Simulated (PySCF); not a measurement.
Constitutional and geometric isomers with formula C3H4O. Gas-phase values, no solvent. One relaxed conformer stands for each flexible species; it need not be the lowest. Strings in code marks are SMILES.

These are PySCF with PBE-D3(BJ)/def2-TZVP // B3LYP-D3(BJ)/def2-TZVP values and carry that method's errors. All candidates: neutral, multiplicity 1. 

- dipole moment: 2.00 D
- HOMO: -5.75 eV
- HOMO–LUMO gap: 5.91 eV

Q: Which member has these values?
A. `C#COC`
B. `C=C1CO1`
C. `C1[C@@H]2O[C@H]12`
D. `O=C1CC1`

A: A, `C#COC`. The others give `C1[C@@H]2O[C@H]12`: 2.24 D, -5.22 eV, 5.78 eV; `C=C1CO1`: 1.59 D, -5.78 eV, 5.47 eV; `O=C1CC1`: 2.78 D, -5.51 eV, 3.42 eV
